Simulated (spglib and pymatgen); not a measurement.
```
CELL_PARAMETERS angstrom
     -4.46127     4.46127     2.60252
      4.46127    -4.46127     2.60252
      4.46127     4.46127    -2.60252
ATOMIC_POSITIONS crystal
  La 0.00000 0.00000 0.00000
  Mn 0.00000 0.00000 0.50000
  Mn 0.00000 0.50000 0.00000
  Mn 0.50000 0.50000 0.50000
  Mn 0.50000 0.00000 0.00000
  Al 0.34183 0.00000 0.34183
  Al 0.65817 0.00000 0.65817
  Al 0.00000 0.65817 0.65817
  Al 0.00000 0.34183 0.34183
  Al 0.27069 0.50000 0.77069
  Al 0.72931 0.50000 0.22931
  Al 0.50000 0.72931 0.22931
  Al 0.50000 0.27069 0.77069
```

Question: Find the space group, the conventional cell and the occupied Wyckoff positions.

Answer: Tetragonal, point group 4/mmm, Pearson symbol tI26; the primitive cell holds 13 atoms. Sites, in one of the equivalent choices of origin:

Space group I4/mmm (No. 139); a = 8.923 Å, b = 8.923 Å, c = 5.205 Å, α = 90.00°, β = 90.00°, γ = 90.00°

```json
[
 {"atom": "La", "site": "2a", "symmetry": "4/mmm", "x": "0.0000", "y": "0.0000", "z": "0.0000"},
 {"atom": "Mn", "site": "8f", "symmetry": "..2/m", "x": "0.2500", "y": "0.2500", "z": "0.2500"},
 {"atom": "Al", "site": "8i", "symmetry": "m2m.", "x": "0.0000", "y": "0.3418", "z": "0.0000"},
 {"atom": "Al", "site": "8j", "symmetry": "m2m.", "x": "0.0000", "y": "0.2293", "z": "0.5000"}
]
```

The structure is the DFT-relaxed one (GGA, GGA+U or r2SCAN) of Materials Project entry mp-1103819. (spglib and pymatgen; tolerance 0.01 Å.)
